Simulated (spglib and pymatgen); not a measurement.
Na2Te4MoO12 structure problem

Space group C2/c (No. 15); a = 17.532 Å, b = 5.950 Å, c = 11.472 Å, α = 90.00°, β = 105.22°, γ = 90.00°

| atom | site | symmetry | x | y | z |
|---|---|---|---|---|---|
| Na | 8f | 1 | 0.2898 | 0.2730 | 0.2360 |
| Te | 8f | 1 | 0.0947 | 0.2251 | 0.0964 |
| Te | 8f | 1 | 0.1566 | 0.3273 | 0.4335 |
| Mo | 4e | 2 | 0.0000 | 0.6620 | 0.2500 |
| O | 8f | 1 | 0.3889 | 0.1024 | 0.1620 |
| O | 8f | 1 | 0.2410 | 0.0751 | 0.5709 |
| O | 8f | 1 | 0.1624 | 0.4888 | 0.0893 |
| O | 8f | 1 | 0.1592 | 0.1545 | 0.2530 |
| O | 8f | 1 | 0.0107 | 0.3769 | 0.1341 |
| O | 8f | 1 | 0.0234 | 0.1514 | 0.6437 |

Question: Treat the ions as point charges Na +1, Te +4, Mo +6, O -2: what are the Madelung potentials and the lattice sum per formula unit?

Answer: Ewald energy -792.17 eV per Na2Te4MoO12 (-76433 kJ/mol). Potentials: Na (8f) -18.01 V, Te (8f at 0.095, 0.225, 0.096) -38.43 V, Te (8f at 0.157, 0.327, 0.433) -40.50 V, Mo (4e) -57.16 V, O (8f at 0.389, 0.102, 0.162) 26.42 V, O (8f at 0.241, 0.075, 0.571) 18.80 V, O (8f at 0.162, 0.489, 0.089) 21.18 V, O (8f at 0.159, 0.155, 0.253) 20.39 V, O (8f at 0.011, 0.377, 0.134) 27.82 V, O (8f at 0.023, 0.151, 0.644) 28.87 V (zero of potential: the cell average). This is the point-charge term alone, without repulsion, polarisation or covalency.

The structure is the DFT-relaxed one (GGA, GGA+U or r2SCAN) of Materials Project entry mp-541918. By spglib and pymatgen, symprec 0.01 Å.
